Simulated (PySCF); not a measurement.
Gas-phase reaction: AlH + 3 Cl + NH2 → AlCl3.NH3

Energies from PySCF (xtb for GFN2), thermal terms from the rigid-rotor harmonic-oscillator model, ideal gas at 1 bar. † marks an energy on the PBE0/def2-TZVP geometry and frequencies; other levels use their own. MP2 freezes the core. Open shells (unrestricted): Cl (multiplicity 2, electronic degeneracy 6), NH2 (multiplicity 2); the rest are closed-shell singlets. GFN2 has no spin-polarisation term. Spin-orbit splitting is ignored; it lowers the true energy and changes the entropy of Cl. B3LYP is the form with VWN-RPA correlation. Adducts (AlCl3.NH3) have no counterpoise correction, and HF, PBE, BLYP, B3LYP and PBE0 lack dispersion. MP2 isn't extrapolated to the basis-set limit; its ΔH°(298 K) is -1577.4 kJ in def2-SVP and -1643.5 kJ in def2-TZVPP. The harmonic model lacks anharmonicity and excited electronic states, which grow with temperature; levels with a mode under 35 cm⁻¹ are left out. Soft modes under 120 cm⁻¹ make the harmonic entropy rough for AlCl3.NH3.

ΔH° and ΔS° at 298 K: B3LYP/def2-TZVP† -1503 kJ, -515 J/K; GFN2-xTB -1665 kJ, -502 J/K; MP2/def2-SVP† -1577 kJ, -515 J/K; MP2/def2-TZVPP† -1644 kJ, -515 J/K; PBE/def2-TZVP† -1575 kJ, -515 J/K.

Task: With the heat capacities included, give log10 K (1 bar) at 600, 1000, 1200, 1400, 2500 K from B3LYP/def2-TZVP†, GFN2-xTB, MP2/def2-SVP†, MP2/def2-TZVPP†, PBE/def2-TZVP†.

Result: 
```json
[
 {"T (K)": "600", "B3LYP/def2-TZVP†": "103.8", "GFN2-xTB": "118.7", "MP2/def2-SVP†": "110.3", "MP2/def2-TZVPP†": "116.1", "PBE/def2-TZVP†": "110.1"},
 {"T (K)": "1000", "B3LYP/def2-TZVP†": "51.5", "GFN2-xTB": "60.8", "MP2/def2-SVP†": "55.4", "MP2/def2-TZVPP†": "58.9", "PBE/def2-TZVP†": "55.3"},
 {"T (K)": "1200", "B3LYP/def2-TZVP†": "38.5", "GFN2-xTB": "46.3", "MP2/def2-SVP†": "41.7", "MP2/def2-TZVPP†": "44.6", "PBE/def2-TZVP†": "41.6"},
 {"T (K)": "1400", "B3LYP/def2-TZVP†": "29.2", "GFN2-xTB": "36.0", "MP2/def2-SVP†": "32.0", "MP2/def2-TZVPP†": "34.4", "PBE/def2-TZVP†": "31.9"},
 {"T (K)": "2500", "B3LYP/def2-TZVP†": "4.8", "GFN2-xTB": "9.0", "MP2/def2-SVP†": "6.3", "MP2/def2-TZVPP†": "7.7", "PBE/def2-TZVP†": "6.3"}
]
```
